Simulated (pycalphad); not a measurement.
CALPHAD calculation (pycalphad, COST 507 light-alloy database (1999)), 1 atm. The data set is of 1999 and partly superseded. Diffusion is slow at the low end, where real alloys seldom reach equilibrium.

# Ti-0.06Fe (at.%): equilibrium cooling sequence

```csv
T (K),phases above,phases below
1940.0,LIQUID,BCC_A2 + LIQUID
1937.2,BCC_A2 + LIQUID,BCC_A2
1153.4,BCC_A2,BCC_A2 + HCP_A3
1050.5,BCC_A2 + HCP_A3,HCP_A3
843.7,HCP_A3,FETI + HCP_A3
```

Changes were sought between steps of 40 K, so a narrower field can be missed.

Database names, with the compositions (at.%) that they take in these runs: FETI: Ti 50 Fe 50. BCC_A2 is bcc; HCP_A3 is hcp.
